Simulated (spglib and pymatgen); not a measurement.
## Ti5Sb2Rh in I4/mcm

Space group I4/mcm (No. 140); a = 10.495 Å, b = 10.495 Å, c = 5.236 Å, α = 90.00°, β = 90.00°, γ = 90.00°

| atom | site | symmetry | x | y | z |
|---|---|---|---|---|---|
| Ti | 16k | m.. | 0.2108 | 0.0733 | 0.0000 |
| Ti | 4b | -42m | 0.0000 | 0.5000 | 0.2500 |
| Sb | 8h | m.2m | 0.1634 | 0.3366 | 0.0000 |
| Rh | 4a | 422 | 0.0000 | 0.0000 | 0.2500 |

### Question
List all atoms of the conventional cell.

### Answer
32 atoms, in fractional coordinates:

```json
[
 {"atom": "Ti", "x": "0.0733", "y": "0.2108", "z": "0.5000"},
 {"atom": "Ti", "x": "0.0733", "y": "0.7892", "z": "0.0000"},
 {"atom": "Ti", "x": "0.2108", "y": "0.0733", "z": "0.0000"},
 {"atom": "Ti", "x": "0.2108", "y": "0.9267", "z": "0.5000"},
 {"atom": "Ti", "x": "0.2892", "y": "0.4267", "z": "0.5000"},
 {"atom": "Ti", "x": "0.2892", "y": "0.5733", "z": "0.0000"},
 {"atom": "Ti", "x": "0.4267", "y": "0.2892", "z": "0.0000"},
 {"atom": "Ti", "x": "0.4267", "y": "0.7108", "z": "0.5000"},
 {"atom": "Ti", "x": "0.5733", "y": "0.2892", "z": "0.5000"},
 {"atom": "Ti", "x": "0.5733", "y": "0.7108", "z": "0.0000"},
 {"atom": "Ti", "x": "0.7108", "y": "0.4267", "z": "0.0000"},
 {"atom": "Ti", "x": "0.7108", "y": "0.5733", "z": "0.5000"},
 {"atom": "Ti", "x": "0.7892", "y": "0.0733", "z": "0.5000"},
 {"atom": "Ti", "x": "0.7892", "y": "0.9267", "z": "0.0000"},
 {"atom": "Ti", "x": "0.9267", "y": "0.2108", "z": "0.0000"},
 {"atom": "Ti", "x": "0.9267", "y": "0.7892", "z": "0.5000"},
 {"atom": "Ti", "x": "0.0000", "y": "0.5000", "z": "0.2500"},
 {"atom": "Ti", "x": "0.0000", "y": "0.5000", "z": "0.7500"},
 {"atom": "Ti", "x": "0.5000", "y": "0.0000", "z": "0.2500"},
 {"atom": "Ti", "x": "0.5000", "y": "0.0000", "z": "0.7500"},
 {"atom": "Sb", "x": "0.1634", "y": "0.3366", "z": "0.0000"},
 {"atom": "Sb", "x": "0.1634", "y": "0.6634", "z": "0.5000"},
 {"atom": "Sb", "x": "0.3366", "y": "0.1634", "z": "0.5000"},
 {"atom": "Sb", "x": "0.3366", "y": "0.8366", "z": "0.0000"},
 {"atom": "Sb", "x": "0.6634", "y": "0.1634", "z": "0.0000"},
 {"atom": "Sb", "x": "0.6634", "y": "0.8366", "z": "0.5000"},
 {"atom": "Sb", "x": "0.8366", "y": "0.3366", "z": "0.5000"},
 {"atom": "Sb", "x": "0.8366", "y": "0.6634", "z": "0.0000"},
 {"atom": "Rh", "x": "0.0000", "y": "0.0000", "z": "0.2500"},
 {"atom": "Rh", "x": "0.0000", "y": "0.0000", "z": "0.7500"},
 {"atom": "Rh", "x": "0.5000", "y": "0.5000", "z": "0.2500"},
 {"atom": "Rh", "x": "0.5000", "y": "0.5000", "z": "0.7500"}
]
```

The structure is the DFT-relaxed one (GGA, GGA+U or r2SCAN) of Materials Project entry mp-16687. By spglib and pymatgen, symprec 0.01 Å.
